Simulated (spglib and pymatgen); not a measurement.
## Hf$_{2}$GaSb$_{3}$: a form to analyse

The cell below is in an arbitrary setting: basis, origin, orientation and order of atoms are not standard.

```
Hf2GaSb3
1.0
   -3.90756     3.90756    -8.68030
    3.90756     0.00000    -8.68030
   -3.90756    -3.90756     8.68030
Ga Hf Sb
2 4 6
Direct
  0.41186   0.38804   0.26798
  0.91186   0.38804   0.76798
  0.53180   0.12791   0.38792
  0.03180   0.12791   0.88792
  0.04193   0.14817   0.39805
  0.54193   0.14817   0.89805
  0.22009   0.50450   0.57621
  0.66186   0.88804   0.01798
  0.35363   0.77158   0.20975
  0.16186   0.88804   0.51798
  0.72009   0.50450   0.07621
  0.85363   0.77158   0.70975
```

**Question.** What is the symmetry of this crystal? Give space group, standard cell and sites.

**Answer.** Tetragonal, point group -42m, Pearson symbol tP6; the primitive cell holds 6 atoms. Sites, in one of the equivalent choices of origin:

Space group P-4m2 (No. 115); a = b = 3.908 Å, c = 8.680 Å, α = β = γ = 90.00°

```
atom  site  symmetry       x       y       z
----  ----  --------  ------  ------  ------
Hf      2g      2mm.  0.0000  0.5000  0.2601
Ga      1b      -4m2  0.5000  0.5000  0.0000
Sb      2g      2mm.  0.5000  0.0000  0.3835
Sb      1a      -4m2  0.0000  0.0000  0.0000
```

Coordinates from mp-1018709 of the Materials Project (computed, not measured). By spglib and pymatgen, symprec 0.01 Å.
